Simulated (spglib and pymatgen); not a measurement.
**Eu2LuTaO6: one structure**

Eu$_{2}$LuTaO$_{6}$: cubic, a = 8.2970 Å, b = 8.2970 Å, c = 8.2970 Å, α = 90.00°, β = 90.00°, γ = 90.00°.

Compute d for (2 3 -2) and (320) and their interplanar angle.

d(2 3 -2) = 2.012 Å, d(320) = 2.301 Å, angle between normals 36.2°; both lie in the zone [4 -6 -5].

Give the spacings of the planes (2 3 -2) and (1 2 -1) and the angle between them.

d(2 3 -2) = 2.012 Å, d(1 2 -1) = 3.387 Å, angle between normals 8.0°; both lie in the zone [101].

Compute d for (011) and (3 -2 0) and their interplanar angle.

d(011) = 5.867 Å, d(3 -2 0) = 2.301 Å, angle between normals 113.1°; both lie in the zone [2 3 -3].

Structure: Materials Project mp-1205856, relaxed with DFT. By spglib and pymatgen, symprec 0.01 Å.
